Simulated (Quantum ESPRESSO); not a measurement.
Checking a run of Quantum ESPRESSO on AuAl₂ (P1, 3 atoms in the cell). The aim is a self-consistent single point with DFT, PBE, plane waves, GBRV 1.5 ultrasoft (PBE) pseudopotentials.

Cell that was meant: a = 4.2426 Å, b = 4.2426 Å, c = 4.2426 Å, α = 60.00°, β = 60.00°, γ = 60.00°.

Part of the input:

```fortran
/
&system
   ibrav = 0
   nat = 4
   ntyp = 2
   ecutwfc = 40
   ecutrho = 320
[...]
Al    0.240110000    0.259826000    0.237939000
Al    0.749501000    0.778391000    0.723101000
Au    0.010390000   -0.038218000    0.038960000
Al    0.241303000    0.246784000    0.239618000
K_POINTS automatic
9 9 9  0 0 0
```

Output, abridged:

```
     G-vector sticks info
     --------------------
     sticks:   dense  smooth     PW     G-vecs:    dense   smooth      PW
   [... lines left out ...]
         4        Al     tau(   4) = (   0.3439382   0.3400625   0.3451296  )

     number of k points=   365  Fermi-Dirac smearing, width (Ry)=  0.0073

     Number of k-points >= 100: set verbosity='high' to print them.

     Dense  grid:    35149 G-vectors     FFT dimensions: (  45,  45,  45)

     Smooth grid:    12387 G-vectors     FFT dimensions: (  36,  36,  36)

     Initial potential from superposition of free atoms

     starting charge      19.9925, renormalised to      20.0000
     Self-consistent Calculation

     iteration #  1     ecut=    40.00 Ry     beta= 0.70

     total energy              =      61.82138459 Ry
     estimated scf accuracy    <      23.74155678 Ry

     iteration #  2     ecut=    40.00 Ry     beta= 0.70

     total energy              =      55.47872165 Ry
     estimated scf accuracy    <      73.59466627 Ry

     iteration #  3     ecut=    40.00 Ry     beta= 0.70

     total energy              =      44.77758332 Ry
     estimated scf accuracy    <       7.48714830 Ry

   [... 15 blocks of this kind left out ...]

     iteration # 19     ecut=    40.00 Ry     beta= 0.70

     negative rho (up, down):  4.160E-03 0.000E+00

     total energy              =      44.95293585 Ry
     estimated scf accuracy    <          3.9E-11 Ry

     iteration # 20     ecut=    40.00 Ry     beta= 0.70

     negative rho (up, down):  4.159E-03 0.000E+00
     End of self-consistent calculation

     Number of k-points >= 100: set verbosity='high' to print the bands.

     the Fermi energy is    11.8421 ev

!    total energy              =      44.95293585 Ry
     estimated scf accuracy    <          2.6E-12 Ry
     smearing contrib. (-TS)   =      -0.00498823 Ry
     internal energy E=F+TS    =      44.95792408 Ry

     convergence has been achieved in  20 iterations

     negative rho (up, down):  4.159E-03 0.000E+00

     Forces acting on atoms (cartesian axes, Ry/au):

     atom    1 type  1   force =  1374.28538795 -347.36297521 1433.07694911
     atom    2 type  1   force =     0.02546838    0.03753529   -0.02985467
     atom    3 type  2   force =    -0.01012123   -0.01679840    0.01960037
   [... lines left out ...]
     Total force =  2850.624529     Total SCF correction =     0.000001
   [... lines left out ...]

     negative rho (up, down):  4.159E-03 0.000E+00
          total   stress  (Ry/bohr**3)                   (kbar)     P=    25709.68
   0.24356601  -0.06106596   0.25298578        35829.80    -8983.11    37215.49
  -0.06106596   0.01600877  -0.06418176        -8983.11     2354.97    -9441.46
   0.25298578  -0.06418176   0.26473771        37215.49    -9441.46    38944.26

   JOB DONE.
```

**Question.** Is anything amiss in this input, and did it matter?

**Answer.** The run is not sound. The fault is one atom entered twice. Two nuclei at or near one point give a huge ion-ion repulsion and overlapping cores, and the electron count is too high as well. To fix it, remove the duplicate atom. The run converged in 20 iterations without an error; against the sound input the pressure goes from 6.26 to 2571 GPa.

The sound input it was made from differs as follows (other fixes are possible):
```diff
-   nat = 4
+   nat = 3
-Al    0.241303000    0.246784000    0.239618000
```

With that input, the run converged in 17 iterations: free energy E − TS -1748.0030 eV; Fermi level (on the code's own zero) 9.70 eV; pressure 6.26 GPa; largest force (vector length) 2.310 eV/Å (DFT, PBE, plane waves, GBRV 1.5 ultrasoft (PBE) pseudopotentials).

On the sound input: the starting cell has typed, rounded lattice constants, without a prior relaxation at this level. Its atoms were displaced at random from the sites of space group no. 225. With a pressure of about 6 GPa the cell is away from its equilibrium volume at this level. Forces in this geometry exceed 1 eV/Å.
